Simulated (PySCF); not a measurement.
Gas-phase reaction: TiO2 + TiCl2(OH)2 + 2 Cl2 → 2 TiOCl2 + 2 HOCl

Computed with PySCF and rigid-rotor harmonic-oscillator thermochemistry at 1 bar. † marks an energy on the PBE0/def2-TZVP geometry and frequencies. MP2 freezes the core. All species are closed-shell singlets. TiCl2(OH)2: computed as isolated molecules; such fragments, hydroxides, amides, oligomers or adducts are transient or little studied in the gas. MP2 isn't extrapolated to the basis-set limit.

PBE/def2-TZVP† gives ΔH°(298 K) = 16 kJ.

Problem. What do MP2/def2-SVP†, PBE0/def2-QZVP†, ωB97M-V/def2-TZVP† give?

Solution. MP2/def2-SVP†: -77 kJ; PBE0/def2-QZVP†: -8 kJ; ωB97M-V/def2-TZVP†: -10 kJ. For scale, ΔH°(298 K) is 16 kJ at this level, -10 kJ at ωB97M-V/def2-TZVP†, and runs from -98 to 46 kJ over the 18 levels computed.
